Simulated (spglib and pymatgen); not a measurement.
Space group P2₁ (No. 4); a = 7.3393 Å, b = 10.3492 Å, c = 7.3650 Å, α = γ = 90.00°, β = 90.03°

```
atom  site  symmetry       x       y       z
----  ----  --------  ------  ------  ------
K       2a         1  0.7444  0.2190  0.3154
Nb      2a         1  0.2474  0.9952  0.2373
Cl      2a         1  0.0212  0.9976  0.4767
Cl      2a         1  0.2481  0.7642  0.2473
Cl      2a         1  0.0179  0.9952  0.0131
Cl      2a         1  0.4807  0.9953  0.0161
Cl      2a         1  0.2525  0.2255  0.2510
Cl      2a         1  0.5242  0.4924  0.5223
```

Problem. Expand the sites to the full conventional cell.

Solution. 16 atoms, in fractional coordinates:

| atom | x | y | z |
|---|---|---|---|
| K | 0.2556 | 0.7190 | 0.6846 |
| K | 0.7444 | 0.2190 | 0.3154 |
| Nb | 0.2474 | 0.9952 | 0.2373 |
| Nb | 0.7526 | 0.4952 | 0.7627 |
| Cl | 0.0212 | 0.9976 | 0.4767 |
| Cl | 0.9788 | 0.4976 | 0.5233 |
| Cl | 0.2481 | 0.7642 | 0.2473 |
| Cl | 0.7519 | 0.2642 | 0.7527 |
| Cl | 0.0179 | 0.9952 | 0.0131 |
| Cl | 0.9821 | 0.4952 | 0.9869 |
| Cl | 0.4807 | 0.9953 | 0.0161 |
| Cl | 0.5193 | 0.4953 | 0.9839 |
| Cl | 0.2525 | 0.2255 | 0.2510 |
| Cl | 0.7475 | 0.7255 | 0.7490 |
| Cl | 0.4758 | 0.9924 | 0.4777 |
| Cl | 0.5242 | 0.4924 | 0.5223 |

Structure: Materials Project mp-675801, relaxed with DFT. Worked out with spglib and pymatgen to 0.01 Å.
